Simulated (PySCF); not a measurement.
Gas-phase reaction: BH + 3 NH = H₂BNH₂ + N₂

Method: PySCF energies plus ideal-gas RRHO corrections (1 bar). † marks an energy on the PBE0/def2-TZVP geometry and frequencies; other levels use their own. MP2 and CCSD(T) freeze the core. 6-31G* has spherical d functions here. Open shells (unrestricted): NH (multiplicity 3); the rest are closed-shell singlets. H₂BNH₂: computed as isolated molecules; such fragments, hydroxides, amides, oligomers or adducts are transient or little studied in the gas. MP2 isn't extrapolated to the basis-set limit; its ΔH°(298 K) is -1646.0 kJ in def2-SVP and -1664.4 kJ in def2-TZVPP. CCSD(T) isn't extrapolated to the basis-set limit; its ΔH°(298 K) is -1540.8 kJ in def2-SVP and -1549.4 kJ in def2-TZVPP. The harmonic model lacks anharmonicity and excited electronic states, which grow with temperature; levels with a mode under 35 cm⁻¹ are left out.

```json
[
 {"level": "CCSD(T)/def2-SVP†", "ΔE electronic, kJ": "-1594", "ΔH°(298 K), kJ": "-1541", "ΔS°(298 K), J/K": "-295", "ΔG°(600 K), kJ": "-1360"},
 {"level": "CCSD(T)/def2-TZVPP†", "ΔE electronic, kJ": "-1602", "ΔH°(298 K), kJ": "-1549", "ΔS°(298 K), J/K": "-295", "ΔG°(600 K), kJ": "-1368"},
 {"level": "HF/6-31G*", "ΔE electronic, kJ": "-1148", "ΔH°(298 K), kJ": "-1091", "ΔS°(298 K), J/K": "-295", "ΔG°(600 K), kJ": "-910"},
 {"level": "MP2/def2-SVP†", "ΔE electronic, kJ": "-1699", "ΔH°(298 K), kJ": "-1646", "ΔS°(298 K), J/K": "-295", "ΔG°(600 K), kJ": "-1465"},
 {"level": "MP2/def2-TZVPP†", "ΔE electronic, kJ": "-1717", "ΔH°(298 K), kJ": "-1664", "ΔS°(298 K), J/K": "-295", "ΔG°(600 K), kJ": "-1483"},
 {"level": "PBE/def2-SVP", "ΔE electronic, kJ": "-1732", "ΔH°(298 K), kJ": "-1681", "ΔS°(298 K), J/K": "-296", "ΔG°(600 K), kJ": "-1500"},
 {"level": "PBE/def2-TZVP†", "ΔE electronic, kJ": "-1702", "ΔH°(298 K), kJ": "-1649", "ΔS°(298 K), J/K": "-295", "ΔG°(600 K), kJ": "-1468"},
 {"level": "PBE0/def2-QZVP†", "ΔE electronic, kJ": "-1636", "ΔH°(298 K), kJ": "-1583", "ΔS°(298 K), J/K": "-295", "ΔG°(600 K), kJ": "-1402"},
 {"level": "PBE0/def2-SVP†", "ΔE electronic, kJ": "-1662", "ΔH°(298 K), kJ": "-1609", "ΔS°(298 K), J/K": "-295", "ΔG°(600 K), kJ": "-1428"},
 {"level": "PBE0/def2-TZVP", "ΔE electronic, kJ": "-1639", "ΔH°(298 K), kJ": "-1586", "ΔS°(298 K), J/K": "-295", "ΔG°(600 K), kJ": "-1405"},
 {"level": "ωB97M-V/def2-TZVP†", "ΔE electronic, kJ": "-1660", "ΔH°(298 K), kJ": "-1607", "ΔS°(298 K), J/K": "-295", "ΔG°(600 K), kJ": "-1426"}
]
```
ΔH° is lowest at PBE/def2-SVP and highest at HF/6-31G*. No reference value is set beside these.
